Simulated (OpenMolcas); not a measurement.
System: [NiCl6]4-, a model complex in vacuum: trigonal octahedron, bonds 59° from the threefold axis, Ni–Cl 2.46 Å; shape imposed, not necessarily the one it adopts.

### Question
Predict the magnetic properties that state-averaged CASSCF(8,5) on the 3d orbitals, ANO-RCC-VDZ, scalar-relativistic DKH2, RICD integrals (OpenMolcas), spin-orbit RASSI and SINGLE_ANISO gives: g values of the spin multiplet S = 1, zero-field splitting D (spin-orbit part alone), rhombicity |E/D|, χT at 300 K, χT at 10 K, powder magnetisation at 2 K and 7 T.

### Answer
| Property | Value |
|---|---|
| g values of the spin multiplet S = 1 | 2.519, 2.519, 2.612 |
| Zero-field splitting D (spin-orbit part alone) | -13.9 cm⁻¹ |
| Rhombicity |E/D| | 0.00 |
| χT at 300 K | 1.77 cm³ K/mol |
| χT at 10 K | 1.45 cm³ K/mol |
| Powder magnetisation at 2 K and 7 T | 2.13 μB |

The minimal active space holds the metal's open shell only. The geometry is a model, so the numbers describe that model and not a measured compound. CASSCF on this space leaves out dynamic correlation. Anions stand alone here, with no counter-ions or solvent.
